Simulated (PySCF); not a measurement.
Gas-phase reaction: CHCl₂ + 2 CH₃Cl = 2 CH₂Cl₂ + CH₃

Computed with PySCF (xtb for GFN2) and rigid-rotor harmonic-oscillator thermochemistry at 1 bar. † marks an energy on the PBE0/def2-TZVP geometry and frequencies; other levels use their own. MP2 and CCSD(T) freeze the core. 6-31G* has spherical d functions here. Open shells (unrestricted): CHCl₂ (multiplicity 2), CH₃ (multiplicity 2); the rest are closed-shell singlets. GFN2 has no spin-polarisation term. CHCl₂: computed as isolated molecules; such fragments, hydroxides, amides, oligomers or adducts are transient or little studied in the gas. MP2 isn't extrapolated to the basis-set limit; its ΔH°(298 K) is 28.2 kJ in def2-SVP and 25.4 kJ in def2-TZVPP. CCSD(T) isn't extrapolated to the basis-set limit; its ΔH°(298 K) is 33.8 kJ in def2-SVP and 31.6 kJ in def2-TZVPP. The harmonic model lacks anharmonicity and excited electronic states, which grow with temperature; levels with a mode under 35 cm⁻¹ are left out.

```json
[
 {"level": "CCSD(T)/def2-TZVPP†", "ΔE electronic, kJ": "37", "ΔH°(298 K), kJ": "32", "ΔS°(298 K), J/K": "-15", "ΔG°(1200 K), kJ": "45"},
 {"level": "GFN2-xTB", "ΔE electronic, kJ": "98", "ΔH°(298 K), kJ": "91", "ΔS°(298 K), J/K": "-12", "ΔG°(1200 K), kJ": "99"},
 {"level": "HF/6-31G*", "ΔE electronic, kJ": "39", "ΔH°(298 K), kJ": "32", "ΔS°(298 K), J/K": "-11", "ΔG°(1200 K), kJ": "39"},
 {"level": "HF/def2-TZVP†", "ΔE electronic, kJ": "32", "ΔH°(298 K), kJ": "26", "ΔS°(298 K), J/K": "-15", "ΔG°(1200 K), kJ": "40"},
 {"level": "M06-2X/def2-TZVP†", "ΔE electronic, kJ": "41", "ΔH°(298 K), kJ": "36", "ΔS°(298 K), J/K": "-15", "ΔG°(1200 K), kJ": "49"},
 {"level": "MP2/def2-SVP†", "ΔE electronic, kJ": "34", "ΔH°(298 K), kJ": "28", "ΔS°(298 K), J/K": "-15", "ΔG°(1200 K), kJ": "42"},
 {"level": "MP2/def2-TZVPP†", "ΔE electronic, kJ": "31", "ΔH°(298 K), kJ": "25", "ΔS°(298 K), J/K": "-15", "ΔG°(1200 K), kJ": "39"},
 {"level": "PBE0/def2-SVP†", "ΔE electronic, kJ": "49", "ΔH°(298 K), kJ": "44", "ΔS°(298 K), J/K": "-15", "ΔG°(1200 K), kJ": "57"},
 {"level": "ωB97X-V/def2-TZVP†", "ΔE electronic, kJ": "47", "ΔH°(298 K), kJ": "41", "ΔS°(298 K), J/K": "-15", "ΔG°(1200 K), kJ": "55"}
]
```
ΔH° is lowest at MP2/def2-TZVPP† and highest at GFN2-xTB. No reference value is set beside these.
